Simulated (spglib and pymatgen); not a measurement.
Space group P2₁/c (No. 14); a = 6.1366 Å, b = 11.3004 Å, c = 6.1904 Å, α = 90.00°, β = 113.76°, γ = 90.00°

```csv
atom,site,symmetry,x,y,z
Sr,4e,1,0.2736,0.6297,0.1099
Sn,2a,-1,0.0000,0.0000,0.0000
H,4e,1,0.1411,0.1969,0.2262
H,4e,1,0.2455,0.3790,0.3278
H,4e,1,0.5847,0.4155,0.3138
H,4e,1,0.3670,0.2619,0.0533
O,4e,1,0.0206,0.6712,0.3759
O,4e,1,0.1200,0.4403,0.2459
O,4e,1,0.6505,0.4783,0.2495
O,4e,1,0.4556,0.2756,0.4717
```

Problem. Which reflections appear in the electron diffraction pattern down [001]?

Solution. one of each Friedel pair, out to 0.44 1/Å (kinematic intensities, thin crystal, no double diffraction; above 0.5 % of the strongest):

```csv
hkl,g (1/Å),d (Å),I (%)
020,0.177,5.650,37
100,0.178,5.617,25
110,0.199,5.030,57
1 -1 0,0.199,5.030,57
120,0.251,3.983,51
1 -2 0,0.251,3.983,51
130,0.320,3.128,40
1 -3 0,0.320,3.128,40
210,0.367,2.725,1.9
2 -1 0,0.367,2.725,1.9
140,0.396,2.524,4.4
1 -4 0,0.396,2.524,4.4
220,0.398,2.515,2.9
2 -2 0,0.398,2.515,2.9
230,0.444,2.251,32
2 -3 0,0.444,2.251,32
```

Structure: Materials Project mp-1198515, relaxed with DFT. Analysis: spglib and pymatgen, 0.01 Å.
